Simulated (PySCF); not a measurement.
Gas-phase reaction: 4 C₂H₃ (vinyl) ⇌ C₄H₂ + C₄H₁₀ (n-butane)

Energies from PySCF, thermal terms from the rigid-rotor harmonic-oscillator model, ideal gas at 1 bar. The comparison is the NASA 1993 polynomial table, which mixes measured and estimated data. After a fit of one offset per element over all species, the range-separated, M06-2X, PBE0/def2-QZVP and CCSD(T)/def2-TZVPP enthalpies, where run, lie to one side of the table for C₄H₂ (+23 kJ/mol): a fault of the table's entry, another state or a shared error of the levels is possible; this was not checked at source. † marks an energy on the PBE0/def2-TZVP geometry and frequencies; other levels use their own. 6-31G* has spherical d functions here. Open shells (unrestricted): C₂H₃ (vinyl) (multiplicity 2); the rest are closed-shell singlets. B3LYP is the form with VWN-RPA correlation. For this reaction the table lies outside the span of B3LYP, M06-2X, r2SCAN, ωB97M-V, ωB97X-V in their largest bases here; which side is off was not settled. The table's entry may be an old estimate for C₂H₃ (vinyl), C₄H₂ (not checked at source).

| level | ΔH°(298 K), kJ |
|---|---|
| table | -874.8 |
| B3LYP/6-31G* | -829.2 |
| B3LYP/def2-TZVP† | -790.8 |
| BLYP/def2-TZVP† | … |
| M06-2X/def2-TZVP† | … |
| PBE/def2-TZVP† | -825.5 |
| PBE0/def2-SVP† | -846.8 |
| PBE0/def2-TZVP | -822.9 |
| r2SCAN/def2-TZVP† | -784.3 |
| LDA/def2-TZVP† | … |
| ωB97M-V/def2-TZVP† | … |

Task: Some entries are withheld; supply them.

Result: 
- BLYP/def2-TZVP†, ΔH°(298 K), kJ: -770.9
- M06-2X/def2-TZVP†, ΔH°(298 K), kJ: -852.2
- LDA/def2-TZVP†, ΔH°(298 K), kJ: -974.5
- ωB97M-V/def2-TZVP†, ΔH°(298 K), kJ: -852.4
